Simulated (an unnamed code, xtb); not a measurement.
One start, two levels: [Si(Me)Cl3]+ (intended: bonds 3 Cl–Si, 3 C–H, 1 C–Si), torsions set: H6-C1-Si2-Cl3 = 180 deg.

```xyz
8

C      0.2589    -0.7776     0.6752
Si    -0.2043     0.6135    -0.5328
Cl    -2.2106     0.8702    -0.5565
Cl     0.6719     2.3453     0.0368
Cl     0.4192     0.1458    -2.3993
H      1.3339    -0.9325     0.7036
H     -0.0672    -0.5466     1.6854
H     -0.2019    -1.7184     0.3875
```
Charge +1, spin multiplicity 2.

With GFN2-xTB in xtb the first stationary point (minimum) lies 3.67 kcal/mol below the start; the intended bonds are there; point group C3v.

Question: What does B3LYP (VWN5)/def2-TZVP, unrestricted as run in the unnamed code give from the same start?

Answer: The same connectivity: the first stationary point (minimum) lies 10.5 kcal/mol below the start; the intended bonds are there; point group C3v.
Bond lengths (Å): C1–Si2 2.179, C1–H6 1.087, C1–H7 1.087, C1–H8 1.087, Si2–Cl3 1.996, Si2–Cl4 1.996, Si2–Cl5 1.996; angles (°): Si2–C1–H6 99.9, Si2–C1–H7 99.9, Si2–C1–H8 99.9, H6–C1–H7 117.1, H6–C1–H8 117.1, H7–C1–H8 117.1, C1–Si2–Cl3 101.1, C1–Si2–Cl4 101.1, C1–Si2–Cl5 101.1, Cl3–Si2–Cl4 116.4, Cl3–Si2–Cl5 116.4, Cl4–Si2–Cl5 116.4. GFN2-xTB: This xTB method has no spin polarisation; the multiplicity only sets the occupations.
B3LYP (VWN5): <S²> = 0.75. Bonds are judged by distance (1.2 times the sum of covalent radii, 1.32 for bridging hydrogen, 1.5 where pieces are held stiffly; atoms across a flat four-ring of two O, N, S or halogen bridges, and doubly bridged s-block atoms, are not joined).
